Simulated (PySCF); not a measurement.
Gas-phase reaction: CH3SiH3 + CH2 → ethylsilane

Energies from PySCF (xtb for GFN2), thermal terms from the rigid-rotor harmonic-oscillator model, ideal gas at 1 bar. † marks an energy on the PBE0/def2-TZVP geometry and frequencies; other levels use their own. MP2 and CCSD(T) freeze the core. Open shells (unrestricted): CH2 (multiplicity 3); the rest are closed-shell singlets. GFN2 has no spin-polarisation term. B3LYP is the form with VWN-RPA correlation. MP2 isn't extrapolated to the basis-set limit. CCSD(T) isn't extrapolated to the basis-set limit.

```json
[
 {"level": "B3LYP/def2-TZVP†", "ΔH°(298 K), kJ": "-383"},
 {"level": "CCSD(T)/def2-SVP†", "ΔH°(298 K), kJ": "…"},
 {"level": "CCSD(T)/def2-TZVPP†", "ΔH°(298 K), kJ": "-389"},
 {"level": "GFN2-xTB", "ΔH°(298 K), kJ": "…"},
 {"level": "MP2/def2-TZVPP†", "ΔH°(298 K), kJ": "-402"}
]
```

Task: Fill in the missing entries.

Result: 
- CCSD(T)/def2-SVP†, ΔH°(298 K), kJ: -386
- GFN2-xTB, ΔH°(298 K), kJ: -561
